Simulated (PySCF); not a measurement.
Gas-phase reaction: Ga2O + 3 H2 + 5 O ⇌ 2 Ga(OH)3

Method: PySCF energies plus ideal-gas RRHO corrections (1 bar). † marks an energy on the PBE0/def2-TZVP geometry and frequencies. CCSD(T) freezes the core. Open shells (unrestricted): O (multiplicity 3, electronic degeneracy 9); the rest are closed-shell singlets. Spin-orbit splitting is ignored; it lowers the true energy and changes the entropy of O. B3LYP is the form with VWN-RPA correlation. Ga: all electrons, no relativistic terms. Ga(OH)3: computed as isolated molecules; such fragments, hydroxides, amides, oligomers or adducts are transient or little studied in the gas. CCSD(T) isn't extrapolated to the basis-set limit; its ΔH°(298 K) is -2381.0 kJ in def2-SVP and -2557.0 kJ in def2-TZVPP. The harmonic model lacks anharmonicity and excited electronic states, which grow with temperature; levels with a mode under 35 cm⁻¹ are left out. Soft modes under 120 cm⁻¹ make the harmonic entropy rough for Ga2O.

ΔH° and ΔS° at 298 K: B3LYP/def2-TZVP† -2487 kJ, -854 J/K; BLYP/def2-TZVP† -2517 kJ, -854 J/K; CCSD(T)/def2-TZVPP† -2557 kJ, -854 J/K; HF/def2-TZVP† -1515 kJ, -854 J/K; PBE0/def2-QZVP† -2599 kJ, -854 J/K.

Question: With the heat capacities included, give log10 K (1 bar) at 500, 1000, 1400, 1600, 2000 K from B3LYP/def2-TZVP†, BLYP/def2-TZVP†, CCSD(T)/def2-TZVPP†, HF/def2-TZVP†, PBE0/def2-QZVP†.

Answer: 
```tsv
T (K)	B3LYP/def2-TZVP†	BLYP/def2-TZVP†	CCSD(T)/def2-TZVPP†	HF/def2-TZVP†	PBE0/def2-QZVP†
500	215.0	218.1	222.2	113.4	226.7
1000	84.5	86.1	88.2	33.7	90.4
1400	47.3	48.4	49.9	11.0	51.5
1600	35.7	36.7	38.0	3.9	39.3
2000	19.5	20.2	21.3	-5.9	22.4
```
